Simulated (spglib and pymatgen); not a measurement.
Space group C2/c (No. 15); a = 9.322 Å, b = 4.436 Å, c = 8.466 Å, α = γ = 90.00°, β = 116.43°

```csv
atom,site,symmetry,x,y,z
Os,4e,2,0.0000,0.2533,0.2500
O,8f,1,0.1192,0.0300,0.1927
O,8f,1,0.3828,0.0232,0.5748
```

### Question
What layers does a cut along (100) meet, and what is the surface unit cell?

### Answer
Surface mesh 4.436 Å × 8.466 Å, angle 90.0°, area 37.55 Å². The stacking repeats (up to a lateral shift) every 4.174 Å. Layers (atoms within 0.1 Å grouped), per mesh:

```csv
layer,height (Å),atoms,gap to next (Å)
1,0.01,O4,0.99
2,1.00,Os2,0.99
3,1.98,O4,2.20
```

Coordinates from mp-540783 of the Materials Project (computed, not measured). (spglib and pymatgen; tolerance 0.01 Å.)
